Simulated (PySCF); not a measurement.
Gas-phase reaction: 3 B(CH3)3 + C → 3 BH + 2 CH3C(CH3)2CH3

Method: PySCF energies plus ideal-gas RRHO corrections (1 bar). † marks an energy on the PBE0/def2-TZVP geometry and frequencies; other levels use their own. MP2 freezes the core. Open shells (unrestricted): C (multiplicity 3); the rest are closed-shell singlets. Spin-orbit splitting is ignored; it lowers the true energy and changes the entropy of C. B3LYP is the form with VWN-RPA correlation. MP2 isn't extrapolated to the basis-set limit.

| level | ΔH°(298 K), kJ |
|---|---|
| B3LYP/def2-TZVP† | … |
| MP2/def2-SVP† | 655 |
| PBE0/def2-TZVP | 731 |
| r2SCAN/def2-TZVP† | … |
| ωB97M-V/def2-TZVP† | 668 |

### Question
Some entries are withheld; supply them.

### Answer

- B3LYP/def2-TZVP†, ΔH°(298 K), kJ: 716
- r2SCAN/def2-TZVP†, ΔH°(298 K), kJ: 776
